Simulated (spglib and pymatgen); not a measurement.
Space group P6₃/mmc (No. 194); a = 7.884 Å, b = 7.884 Å, c = 5.460 Å, α = 90.00°, β = 90.00°, γ = 120.00°

```csv
atom,site,symmetry,x,y,z
Rb,2d,-6m2,0.6667,0.3333,0.2500
Sn,6h,mm2,0.1280,0.2560,0.2500
```

In a 2×2×2 supercell of the conventional cell, repeated periodically, the Rb atom at (0.6667, 0.3333, 0.2500) of the first cell is replaced by Sc; no atom relaxes.

### Question
What space group results, and how do the sites split?

### Answer
Hexagonal, point group -6m2 (order 12, from 24), Pearson symbol hP64. Sites in one of the equivalent settings:

Space group P-6m2 (No. 187); a = b = 15.7689 Å, c = 10.9197 Å, α = β = 90.00°, γ = 120.00°

```tsv
atom	site	symmetry	x	y	z
Rb	6n	.m.	0.3333	0.1667	0.2500
Rb	2h	3m.	0.3333	0.6667	0.2500
Sc	1a	-6m2	0.0000	0.0000	0.0000
Rb	1b	-6m2	0.0000	0.0000	0.5000
Rb	3j	mm2	0.0000	0.5000	0.0000
Rb	3k	mm2	0.5000	0.5000	0.5000
Sn	6l	m..	0.0387	0.2693	0.0000
Sn	6m	m..	0.0387	0.2693	0.5000
Sn	3j	mm2	0.5387	0.2693	0.0000
Sn	3k	mm2	0.5387	0.2693	0.5000
Sn	3j	mm2	0.2307	0.4613	0.0000
Sn	3k	mm2	0.2307	0.4613	0.5000
Sn	6n	.m.	0.1027	0.2054	0.2500
Sn	12o	1	0.1027	0.3973	0.2500
Sn	6n	.m.	0.6027	0.2054	0.2500
```

Coordinates from mp-867229 of the Materials Project (computed, not measured). Analysis: spglib and pymatgen, 0.01 Å.
